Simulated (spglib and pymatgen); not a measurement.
Simulated powder pattern, Cu Kα1, λ = 1.54056 Å (kinematic, ideal powder, no thermal factors, no anomalous dispersion; the 14 strongest lines at most, above 1 %, up to 2θ = 90°):

```csv
2θ (°),I/Imax (%)
22.02,26
23.60,27
28.29,45
28.85,42
29.70,91
30.66,100
31.56,36
32.34,27
32.91,75
35.81,27
37.19,43
43.69,68
45.44,33
49.25,25
```

Question: Which structure gives this pattern?
A) YbTlSe2, R-3m, hexagonal axes (No. 166), a = b = 4.2636 Å, c = 21.2939 Å, α = β = 90.00°, γ = 120.00°
B) TlCr3Se5, C2/m (No. 12), a = 20.3717 Å, b = 3.7091 Å, c = 12.7338 Å, α = γ = 90.00°, β = 122.40°
C) Tl2SeO4, P2₁2₁2₁ (No. 19), a = 6.2974 Å, b = 7.8777 Å, c = 10.6612 Å, α = β = γ = 90.00°
D) TlIn5Se7, P2₁/m (No. 11), a = 9.6318 Å, b = 4.1404 Å, c = 18.1762 Å, α = γ = 90.00°, β = 100.98°

Answer: D, TlIn5Se7, P2₁/m (No. 11), a = 9.6318 Å, b = 4.1404 Å, c = 18.1762 Å, α = γ = 90.00°, β = 100.98°

Other candidates: TlCr3Se5, DFT-relaxed, Materials Project mp-1190043; YbTlSe2, DFT-relaxed, Materials Project mp-570118; Tl2SeO4, DFT-relaxed, Materials Project mp-559961.

Structure: Materials Project mp-574279, relaxed with DFT. (spglib and pymatgen; tolerance 0.01 Å.)
